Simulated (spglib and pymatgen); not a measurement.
This cell was written in a non-standard basis with a shifted origin.

```
TmMgPd
1.0
   -5.16713     4.97020    -1.34473
    2.78435    -7.87145    -0.22264
    2.47759    -0.62575     7.95185
Mg Pd Tm
3 3 3
Direct
  0.12454   0.52480   0.66543
  0.86092   0.01572   0.15635
  0.12454   0.77026   0.91089
  0.37000   0.43692   0.57755
  0.37000   0.10359   0.24422
  0.87000   0.27026   0.91089
  0.28107   0.27026   0.91089
  0.28107   0.68133   0.32196
  0.04786   0.85919   0.49982
```

### Question
Reduce this cell to its standard setting and name the space group.

### Answer
Hexagonal, point group -6m2, Pearson symbol hP9; the primitive cell holds 9 atoms. Sites, in one of the equivalent choices of origin:

Space group P-62m (No. 189); a = 7.2945 Å, b = 7.2945 Å, c = 4.0684 Å, α = 90.00°, β = 90.00°, γ = 120.00°

```csv
atom,site,symmetry,x,y,z
Tm,3f,m2m,0.0000,0.5889,0.0000
Mg,3g,m2m,0.7545,0.7545,0.5000
Pd,2d,-6..,0.3333,0.6667,0.5000
Pd,1a,-62m,0.0000,0.0000,0.0000
```

Coordinates from mp-1205919 of the Materials Project (computed, not measured). By spglib and pymatgen, symprec 0.01 Å.
